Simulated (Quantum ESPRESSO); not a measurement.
**Electric field gradients in Cs2RbInI6**

```
Cs2InRbI6
1.0
    0.00000     6.44146     6.44146
    6.44146     0.00000     6.44146
    6.44146     6.44146     0.00000
Cs Rb In I
2 1 1 6
Direct
  0.75000   0.75000   0.75000
  0.25000   0.25000   0.25000
  0.50000   0.50000   0.50000
  0.00000   0.00000   0.00000
  0.77134   0.22866   0.22866
  0.22866   0.77134   0.77134
  0.22866   0.77134   0.22866
  0.77134   0.22866   0.77134
  0.22866   0.22866   0.77134
  0.77134   0.77134   0.22866
```
The geometry is a computed Materials Project entry, not a measured one. It is Cs2RbInI6 in Fm-3m; whether this form has been observed was not checked. Stability against distortions was not tested.

Convention: |Vzz| is the largest principal value, η_Q = (Vxx − Vyy)/Vzz, |C_Q| = |eQVzz/h|. Cores are frozen. I had no test against all-electron runs. Spin–orbit coupling is left out, a limit on I.

Quadrupole moments taken as inputs (sizes, barn, from the tables of PySCF and pymatgen): ¹³³Cs 0.00343, ⁸⁵Rb 0.276, ¹¹⁵In 0.77, ¹²⁷I 0.696.

**Question.** What do the calculations give at each independent site (field gradients by a PBE PAW density (pw.x of a modified build of Quantum ESPRESSO, JTH datasets) with the all-electron reconstruction of Petrilli and co-workers, 20 Ha, k-mesh 3×3×3 through Γ)?

**Answer.** 
```tsv
site	site symmetry	Vzz (a.u.)	η_Q	∣C_Q∣ (MHz)
Cs (atoms 1, 2)	-43m	0	–	0 (¹³³Cs)
Rb (atom 3)	m-3m	0	–	0 (⁸⁵Rb)
In (atom 4)	m-3m	0	–	0 (¹¹⁵In)
I (atoms 5, 6, 7, 8, 9, 10)	4mm	4.094	0.00	670 (¹²⁷I)
```
